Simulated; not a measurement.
# Lattice and modes of Si(1−x)Ge(x) (diamond type start)

Aim: how do volume and zone-centre modes change with x in Si(1−x)Ge(x) (diamond type start)?

Calculated with an electronic-structure code; DFT LDA, scalar-relativistic, plane waves, PAW; PAW set soft_1.

### 1. Set-up

The structure is cubic, space group Fd-3m (No. 227). Conventional cell: a = 5.430 Å, b = 5.430 Å, c = 5.430 Å, α = 90.00°, β = 90.00°, γ = 90.00°. Nearest to Si lie 4 Si at 2.35 Å.

### 2. First relaxation: x = 0

The cell for x = 0 and its atoms are relaxed from a typed start.

input.yaml

```yaml
crystal:
  lattice:
    - [5.43, 0.0, 0.0]
    - [0.0, 5.43, 0.0]
    - [0.0, 0.0, 5.43]
  atoms:
    - { symbol: Si, position: [0.0, 0.0, 0.0] }
    - { symbol: Si, position: [0.5, 0.5, 0.0] }
    - { symbol: Si, position: [0.5, 0.0, 0.5] }
    - { symbol: Si, position: [0.0, 0.5, 0.5] }
    - { symbol: Si, position: [0.25, 0.25, 0.25] }
    - { symbol: Si, position: [0.75, 0.75, 0.25] }
    - { symbol: Si, position: [0.75, 0.25, 0.75] }
    - { symbol: Si, position: [0.25, 0.75, 0.75] }
kpoints:
  mp_grid: { grid: [6, 6, 6], shift: [0.5, 0.5, 0.5] }
hamiltonian:
  xc: lda
  pseudopotentials: { kind: paw, paw: { folder: soft_1 }, xc_functional: pbe }
scf:
  occupations: { method: gaussian, width: 0.02 }
output:
  forces: true
  stress: true
  eigenvalues: true
relax:
  adjacent_minimum: "off"
  f_tol: 0.004
  max_steps: 80
  cell: { stress_tol: 0.04 }
```

Command:

```bash
$ dft run input.yaml --threads 4 --pin off --max-ram 16384MiB --backend cpu --events-out ev --progress --plain --runs-dir out
```

Numbers of over 12 decimals in the logs are rounded to 6 here.

The log of the run:

```text
Engine: dft, aarch64-unknown-linux-gnu
Pseudopotentials: kind: paw
Pseudopotential: Si, paw, valence charge 4, recommended cutoff 420 eV (normal), soft_1/Si.paw
Functional definition: SPW92
  exchange = slater_x
  correlation = pw_c
Crystal: 8 atoms, lattice volume = 160.103 Å³
Basis set: ecut = 420 eV, 3119 PW (Γ)
[...]
- [0, 0.0, 5.401611]
  atoms:
    - { symbol: Si, position: [0, 0, 0] }
    - { symbol: Si, position: [0.500000, 0.500000, 0] }
    - { symbol: Si, position: [0.500000, 0, 0.500000] }
    - { symbol: Si, position: [0, 0.500000, 0.500000] }
    - { symbol: Si, position: [0.250000, 0.250000, 0.250000] }
    - { symbol: Si, position: [0.750000, 0.750000, 0.250000] }
    - { symbol: Si, position: [0.750000, 0.250000, 0.750000] }
    - { symbol: Si, position: [0.250000, 0.750000, 0.750000] }
[key lines of the parts left out:]
SCF converged after 4 iterations
Free energy (F): -4869.203122 eV
Fermi energy:    6.459313 eV
P = ⅓ Tr σ = 0.0077 GPa (0.077 kbar)
```

The job ended after 2.2 s (4 threads of Arm Neoverse V2, shared host; peak memory 0.4 GiB; 7.7 s of CPU time).

Step by step:

```csv
step,energy less that of the first step (eV),largest force component (eV/Å),pressure (GPa),volume (Å³)
1,0.0000,0.0000,-1.46,160.10
2,-0.0111,0.0000,-0.31,158.13
3,-0.0116,0.0000,0.01,157.60
4*,-0.0115,0.0000,0.01,157.60
```

Relaxation steps marked * repeat the geometry before them on a plane-wave basis chosen anew for their cell, so energy and pressure can jump there.

The run keeps the 192 symmetry operations that it works with, so distortions that break them were not tested.

| conventional cell, symmetrised | before | after | change |
| --- | --- | --- | --- |
| a (Å) | 5.430 | 5.402 | -0.5 % |
| b (Å) | 5.430 | 5.402 | -0.5 % |
| c (Å) | 5.430 | 5.402 | -0.5 % |
| volume (Å³/atom) | 20.01 | 19.70 | -1.6 % |

This step gave:

```
pressure          : 0.007714 GPa
gap on the k-mesh : 0.7913 eV
volume per atom   : 19.70 Å³
```

The relaxation ends at 19.70 Å³/atom.

The cell shrank by 1.6 % in volume.

### 3. A member of the series: x = 0

The relaxation for x = 0 is finished with tight tolerances.

input.yaml, the sections that differ from step 2:

```yaml
crystal:
  lattice:
    - [5.4016113756, 0.0, 0.0]
    - [0.0, 5.4016113756, 0.0]
    - [0.0, 0.0, 5.4016113756]
  atoms:
    - { symbol: Si, position: [0.0, 0.0, 0.0] }
    - { symbol: Si, position: [0.5, 0.5, 0.0] }
    - { symbol: Si, position: [0.5, 0.0, 0.5] }
    - { symbol: Si, position: [0.0, 0.5, 0.5] }
    - { symbol: Si, position: [0.25, 0.25, 0.25] }
    - { symbol: Si, position: [0.75, 0.75, 0.25] }
    - { symbol: Si, position: [0.75, 0.25, 0.75] }
    - { symbol: Si, position: [0.25, 0.75, 0.75] }
scf:
  occupations: { method: fixed }
relax:
  adjacent_minimum: "off"
  f_tol: 0.001
  max_steps: 60
  cell: { stress_tol: 0.01 }
# kpoints, hamiltonian, output: as in step 2
```

The log of the run:

```text
[...]
Crystal: 8 atoms, lattice volume = 157.605 Å³
Basis set: ecut = 420 eV, 3071 PW (Γ)
Bands: 24, of which v1, the nominal top of the filled ones, is band 16 counted from 1 (15 counted from 0)
Symmetry: 192 space group operations
[...]
k-points: 10 of 216
[...]
- [5.4016113756, 0.0, 0.0]
    - [0.0, 5.4016113756, 0.0]
    - [0.0, 0.0, 5.4016113756]
  atoms:
    - { symbol: Si, position: [0.0, 0.0, 0.0] }
    - { symbol: Si, position: [0.5, 0.5, 0.0] }
    - { symbol: Si, position: [0.5, 0.0, 0.5] }
    - { symbol: Si, position: [0.0, 0.5, 0.5] }
    - { symbol: Si, position: [0.25, 0.25, 0.25] }
    - { symbol: Si, position: [0.75, 0.75, 0.25] }
    - { symbol: Si, position: [0.75, 0.25, 0.75] }
    - { symbol: Si, position: [0.25, 0.75, 0.75] }
[key lines of the parts left out:]
SCF converged after 4 iterations
Free energy (F): -4869.203122 eV
Fermi energy:    6.063769 eV
P = ⅓ Tr σ = 0.0077 GPa (0.077 kbar)
```

Wall time 1.3 s (4 threads); peak memory 0.39 GiB.

Little changed from the start: no atom moved by 0.005 Å and no cell edge by 0.1 %.

The forces vanish by symmetry.

### 4. Modes of this member: x = 0

The zone-centre modes follow for x = 0. This cell is a multiple of the primitive cell of the parent lattice, whose zone-edge modes fold onto its centre.

input.yaml, as its differences from that of step 3:

```diff
@@ -22,9 +22,4 @@
 output:
-  forces: true
-  stress: true
   eigenvalues: true
-relax:
-  adjacent_minimum: "off"
-  f_tol: 0.001
-  max_steps: 60
-  cell: { stress_tol: 0.01 }
+phonons:
+  method: dfpt
```

The log of the run:

```text
zone centre: on kpoints.mp_grid the ground state, and the responses unless they are solved on pairs of k-points, stand on 18 of the mesh's 216 k-points, reduced under 8 symmetry operations, with k and −k counted as one. Each operation leaves every solved displacement unchanged or reverses it
[...]
Crystal: 8 atoms, lattice volume = 157.605 Å³
Basis set: ecut = 420 eV, 3071 PW (Γ), exchange–correlation on 80×80×80 points (8 copies of the dense FFT grid, shifted against one another)
Bands: 24, of which v1, the nominal top of the filled ones, is band 16 counted from 1 (15 counted from 0)
Symmetry: 192 space group operations
k-points: 18 of 216 (irreducible under 8 space group operations, time reversal used)
[...]
SCF iter   1: F=—  HF=-4870.278998 eV  |F-HF|=—  |Δ(HF+E_count)|=         —  Δρ=4.72e-2  dr2=3.33e0  ethr=3.10e-3  ⟨swp⟩=5.0  Hψ=2118  notcnv=0  defer=77
[...]
SCF iter   7: F=-4869.203123 eV  HF=-4869.203123 eV  |F-HF|=4.73e-11  |Δ(HF+E_count)|=   1.53e-8  Δρ=1.80e-7  dr2=2.47e-11  ethr=1.00e-12  ⟨swp⟩=15.2  Hψ=3833  notcnv=0
SCF 1 converged in 7 iterations: F = -4869.203123 eV  dr2 = 2.47e-11
[...]
DFPT response loops at Γ: preconditioner auto → Resta (q_TF=auto, 2.092 Å⁻¹)  ε∞=8.7 (no band partly filled); β = 1.00, the filter's whole step (`scf.mixing.beta` (0.50) is not read by the response loops at its default; to damp them type it under 1.00, their step now; it binds the ground state too); Broyden in place of MSR1
SCF converged after 7 iterations
Free energy (F): -4869.203123 eV
[...]
Internal energy: -4869.203123 eV  (E = F + TS)
E sigma→0 (E₀):  -4869.203123 eV
Fermi energy:    6.063769 eV
[...]
--- Band table (eV; the first three rows and the last of 18) ---
  k-point 0: bands = [... 12 lower, 3.3907, 5.3392, 6.0638, 6.0638, 6.8551, 6.8551, 6.8551, 7.4374, ... 4 higher]
  k-point 1: bands = [... 12 lower, 3.6093, 4.2627, 5.3999, 5.5963, 6.9844, 7.6164, 7.6164, 7.9564, ... 4 higher]
  k-point 2: bands = [... 12 lower, 3.8081, 4.0384, 4.6407, 4.6553, 7.3252, 7.8560, 8.8855, 9.1532, ... 4 higher]
  k-point 17: bands = [... 12 lower, 4.8174, 4.8174, 5.0495, 5.0495, 7.7471, 8.2077, 8.2077, 8.2077, ... 4 higher]
--- Phonons (Γ-DFPT): 1 representative perturbation + reference, on 18 of 216 k-points (Σ response iterations 3) ---
  k mesh reduced under 8 symmetry operations, with k and −k counted as one. Each operation leaves every solved displacement unchanged or reverses it
  ASR residual: 2.636e-5 → 0.000e0 eV/Å²; symmetrization residual: 6.928e-14 eV/Å²
  ASR residual per site (eV/Å²): 2.64e-5 2.64e-5 2.64e-5 2.64e-5 2.64e-5 2.64e-5 2.64e-5 2.64e-5
  Γ frequencies (cm⁻¹): 0.00 0.00 0.00 136.33 136.33 136.33 136.33 136.33 136.33 408.58 408.58 408.58 408.58 408.58 408.58 461.04 461.04 461.04 461.04 461.04 461.04 513.17 513.17 513.17
  non-analytic LO–TO correction: not included (Born effective charges unavailable; polar crystals: no LO–TO splitting at Γ)
```

Elapsed: 3.2 s, on 4 threads; peak memory 0.6 GiB; 12 s of CPU time.

In the SCF lines HF is the Harris–Foulkes energy and dr2 the Hartree energy of the density residual, in eV; the loop may stop once dr2 is under the threshold and the program's other checks hold. Hψ counts applications of the Hamiltonian.

Numbers from this step:

| Item | Value |
| --- | --- |
| sum-rule residual before enforcement | 2.64e-5 eV/Å² |
| highest mode at the zone centre of this cell (no LO-TO term) | 513.2 cm⁻¹ |
| lowest mode at the zone centre of this cell, translations apart | 136.3 cm⁻¹ |

Patterns of degenerate modes are one choice out of their space. Modes at Γ:

| mode | frequency (cm⁻¹) |
| --- | --- |
| 1 | 0.0 |
| 2 | 0.0 |
| 3 | 0.0 |
| 4 | 136.3 |
| 5 | 136.3 |
| 6 | 136.3 |
| 7 | 136.3 |
| 8 | 136.3 |
| 9 | 136.3 |
| 10 | 408.6 |
| 11 | 408.6 |
| 12 | 408.6 |
| 13 | 408.6 |
| 14 | 408.6 |
| 15 | 408.6 |
| 16 | 461.0 |
| 17 | 461.0 |
| 18 | 461.0 |
| 19 | 461.0 |
| 20 | 461.0 |
| 21 | 461.0 |
| 22 | 513.2 |
| 23 | 513.2 |
| 24 | 513.2 |

Displacements in mode 5 (136.3 cm⁻¹), the largest set to 1:
```
Si1  0.00 -0.14 -1.00
Si2 -0.61  0.25  1.00
Si3  0.61  0.14  0.40
Si4  0.00 -0.25 -0.40
Si5 -0.25 -1.00  0.11
Si6  0.35  0.39 -0.11
Si7 -0.35  1.00  0.50
Si8  0.25 -0.39 -0.50
```

Displacements in mode 23 (513.2 cm⁻¹), the largest set to 1:
```
Si1  0.00  1.00 -0.42
Si2  0.00  1.00 -0.42
Si3  0.00  1.00 -0.42
Si4  0.00  1.00 -0.42
Si5  0.00 -1.00  0.42
Si6  0.00 -1.00  0.42
Si7  0.00 -1.00  0.42
Si8  0.00 -1.00  0.42
```

With the three translations set apart, the lowest mode of the cell is real, 136 cm⁻¹, and the highest lies at 513.2 cm⁻¹.

### 5. First relaxation: x = 1

The cell for x = 1 and its atoms are relaxed from a typed start.

System of this step: Ge. It takes space group Fd-3m (No. 227, cubic). Conventional cell: a = 5.660 Å, b = 5.660 Å, c = 5.660 Å, α = 90.00°, β = 90.00°, γ = 90.00°. Nearest to Ge lie 4 Ge at 2.45 Å.

input.yaml

```yaml
crystal:
  lattice:
    - [5.66, 0.0, 0.0]
    - [0.0, 5.66, 0.0]
    - [0.0, 0.0, 5.66]
  atoms:
    - { symbol: Ge, position: [0.0, 0.0, 0.0] }
    - { symbol: Ge, position: [0.5, 0.5, 0.0] }
    - { symbol: Ge, position: [0.5, 0.0, 0.5] }
    - { symbol: Ge, position: [0.0, 0.5, 0.5] }
    - { symbol: Ge, position: [0.25, 0.25, 0.25] }
    - { symbol: Ge, position: [0.75, 0.75, 0.25] }
    - { symbol: Ge, position: [0.75, 0.25, 0.75] }
    - { symbol: Ge, position: [0.25, 0.75, 0.75] }
kpoints:
  mp_grid: { grid: [6, 6, 6], shift: [0.5, 0.5, 0.5] }
hamiltonian:
  xc: lda
  pseudopotentials: { kind: paw, paw: { folder: soft_1 }, xc_functional: pbe }
scf:
  occupations: { method: gaussian, width: 0.02 }
output:
  forces: true
  stress: true
  eigenvalues: true
relax:
  adjacent_minimum: "off"
  f_tol: 0.004
  max_steps: 80
  cell: { stress_tol: 0.04 }
```

The log of the run:

```text
[...]
Crystal: 8 atoms, lattice volume = 181.321 Å³
Basis set: ecut = 420 eV, 3575 PW (Γ)
Bands: 68, of which v1, the nominal top of the filled ones, is band 56 counted from 1 (55 counted from 0)
Symmetry: 192 space group operations
[...]
k-points: 10 of 216
[...]
- [0, 5.620801, 0]
    - [0, 0, 5.620801]
  atoms:
    - { symbol: Ge, position: [0, 0, 0] }
    - { symbol: Ge, position: [0.500000, 0.500000, 0] }
    - { symbol: Ge, position: [0.500000, 0, 0.500000] }
    - { symbol: Ge, position: [0, 0.500000, 0.500000] }
    - { symbol: Ge, position: [0.250000, 0.250000, 0.250000] }
    - { symbol: Ge, position: [0.750000, 0.750000, 0.250000] }
    - { symbol: Ge, position: [0.750000, 0.250000, 0.750000] }
    - { symbol: Ge, position: [0.250000, 0.750000, 0.750000] }
[key lines of the parts left out:]
SCF converged after 5 iterations
Free energy (F): -33725.815999 eV
Fermi energy:    8.488534 eV
P = ⅓ Tr σ = 0.0067 GPa (0.067 kbar)
```

The job ended after 6.7 s (4 threads; peak memory 0.59 GiB; 25 s of CPU time).

Step by step:

```
step  energy less that of the first step (eV)  largest force component (eV/Å)  pressure (GPa)  volume (Å³)
   1                                   0.0000                          0.0000           -1.43       181.32
   2                                  -0.0173                          0.0000           -0.18       178.05
   3                                  -0.0177                          0.0000            0.01       177.58
  4*                                  -0.0169                          0.0000            0.01       177.58
```

Relaxation steps marked * repeat the geometry before them on a plane-wave basis chosen anew for their cell, so energy and pressure can jump there.

The run keeps the 192 symmetry operations that it works with, so distortions that break them were not tested.

```csv
"conventional cell, symmetrised",before,after,change
a (Å),5.660,5.621,-0.7 %
b (Å),5.660,5.621,-0.7 %
c (Å),5.660,5.621,-0.7 %
volume (Å³/atom),22.67,22.20,-2.1 %
```

The relaxation ends at 22.20 Å³/atom.

The cell shrank by 2.1 % in volume.

### 6. Relaxation of a member: x = 1

The relaxation for x = 1 is finished with tight tolerances.

input.yaml, the sections that differ from step 5:

```yaml
crystal:
  lattice:
    - [5.6208007304, 0.0, 0.0]
    - [0.0, 5.6208007304, 0.0]
    - [0.0, 0.0, 5.6208007304]
  atoms:
    - { symbol: Ge, position: [0.0, 0.0, 0.0] }
    - { symbol: Ge, position: [0.5, 0.5, 0.0] }
    - { symbol: Ge, position: [0.5, 0.0, 0.5] }
    - { symbol: Ge, position: [0.0, 0.5, 0.5] }
    - { symbol: Ge, position: [0.25, 0.25, 0.25] }
    - { symbol: Ge, position: [0.75, 0.75, 0.25] }
    - { symbol: Ge, position: [0.75, 0.25, 0.75] }
    - { symbol: Ge, position: [0.25, 0.75, 0.75] }
scf:
  occupations: { method: fixed }
relax:
  adjacent_minimum: "off"
  f_tol: 0.001
  max_steps: 60
  cell: { stress_tol: 0.01 }
# kpoints, hamiltonian, output: as in step 5
```

The log of the run:

```text
[...]
Crystal: 8 atoms, lattice volume = 177.580 Å³
Basis set: ecut = 420 eV, 3431 PW (Γ)
Bands: 68, of which v1, the nominal top of the filled ones, is band 56 counted from 1 (55 counted from 0)
Symmetry: 192 space group operations
[...]
k-points: 10 of 216
[...]
- [5.6208007304, 0.0, 0.0]
    - [0.0, 5.6208007304, 0.0]
    - [0.0, 0.0, 5.6208007304]
  atoms:
    - { symbol: Ge, position: [0.0, 0.0, 0.0] }
    - { symbol: Ge, position: [0.5, 0.5, 0.0] }
    - { symbol: Ge, position: [0.5, 0.0, 0.5] }
    - { symbol: Ge, position: [0.0, 0.5, 0.5] }
    - { symbol: Ge, position: [0.25, 0.25, 0.25] }
    - { symbol: Ge, position: [0.75, 0.75, 0.25] }
    - { symbol: Ge, position: [0.75, 0.25, 0.75] }
    - { symbol: Ge, position: [0.25, 0.75, 0.75] }
[key lines of the parts left out:]
SCF converged after 6 iterations
Free energy (F): -33725.815999 eV
Fermi energy:    8.318898 eV
P = ⅓ Tr σ = 0.0067 GPa (0.067 kbar)
```

Elapsed: 3.8 s, on 4 threads; peak memory 0.58 GiB; 14 s of CPU time.

Little changed from the start: no atom moved by 0.005 Å and no cell edge by 0.1 %.

The forces vanish by symmetry.

### 7. Zone-centre modes of the member: x = 1

The zone-centre modes follow for x = 1. This cell is a multiple of the primitive cell of the parent lattice, whose zone-edge modes fold onto its centre.

input.yaml, as its differences from that of step 6:

```diff
@@ -22,9 +22,4 @@
 output:
-  forces: true
-  stress: true
   eigenvalues: true
-relax:
-  adjacent_minimum: "off"
-  f_tol: 0.001
-  max_steps: 60
-  cell: { stress_tol: 0.01 }
+phonons:
+  method: dfpt
```

The log of the run:

```text
[...]
Crystal: 8 atoms, lattice volume = 177.580 Å³
Basis set: ecut = 420 eV, 3431 PW (Γ), exchange–correlation on 80×80×80 points (8 copies of the dense FFT grid, shifted against one another)
Bands: 68, of which v1, the nominal top of the filled ones, is band 56 counted from 1 (55 counted from 0)
Symmetry: 192 space group operations
k-points: 18 of 216 (irreducible under 8 space group operations, time reversal used)
[...]
k-point 1: bands = [... 52 lower, 5.6226, 5.6680, 7.5992, 7.6700, 9.2414, 9.8884, 9.8884, 10.2560, ... 8 higher]
  k-point 2: bands = [... 52 lower, 5.8954, 6.1322, 6.6959, 6.7974, 9.5258, 10.0249, 10.9934, 11.3050, ... 8 higher]
  k-point 17: bands = [... 52 lower, 6.8829, 6.8829, 7.1183, 7.1183, 8.6574, 9.3815, 9.3815, 9.3815, ... 8 higher]
[...]
ASR residual: 3.881e-6 → 0.000e0 eV/Å²; symmetrization residual: 2.062e-12 eV/Å²
[...]
[key lines of the parts left out:]
SCF converged after 9 iterations
Free energy (F): -33725.816001 eV
Fermi energy:    8.318898 eV
```

Elapsed: 13 s, on 4 threads; peak memory 1.2 GiB.

Patterns of degenerate modes are one choice out of their space. Modes at Γ:

```
mode  frequency (cm⁻¹)
   1               0.0
   2               0.0
   3               0.0
   4              73.5
   5              73.5
   6              73.5
   7              73.5
   8              73.5
   9              73.5
  10             235.0
  11             235.0
  12             235.0
  13             235.0
  14             235.0
  15             235.0
  16             267.0
  17             267.0
  18             267.0
  19             267.0
  20             267.0
  21             267.0
  22             294.4
  23             294.4
  24             294.4
```

Displacements in mode 5 (73.5 cm⁻¹), the largest set to 1:
```
Ge1  0.12  0.28  0.06
Ge2  1.00  0.51 -0.06
Ge3 -1.00 -0.28 -0.02
Ge4 -0.12 -0.51  0.02
Ge5  0.42  0.60 -0.56
Ge6  0.38  0.52  0.56
Ge7 -0.38 -0.60 -0.33
Ge8 -0.42 -0.52  0.33
```

Displacements in mode 11 (235.0 cm⁻¹), the largest set to 1:
```
Ge1 -1.00  0.07 -0.23
Ge2  1.00 -0.07 -0.23
Ge3  1.00  0.07  0.23
Ge4 -1.00 -0.07  0.23
Ge5 -0.02  0.00  0.00
Ge6  0.02  0.00  0.00
Ge7  0.02  0.00  0.00
Ge8 -0.02  0.00  0.00
```

With the three translations set apart, the lowest mode of the cell is real, 73.5 cm⁻¹, and the highest lies at 294.4 cm⁻¹.

(Part 1 of 2 ends here.)

[Logs are printed without paths, hosts, clocks, repeated set-up lines and the standing remarks that a program may print on its own settings, such as how far it seeks lower states.]

[Hosts, paths, dates, database ids (printed as entryN), source tags and the programs' standing remarks are cut or masked in the printed files.]
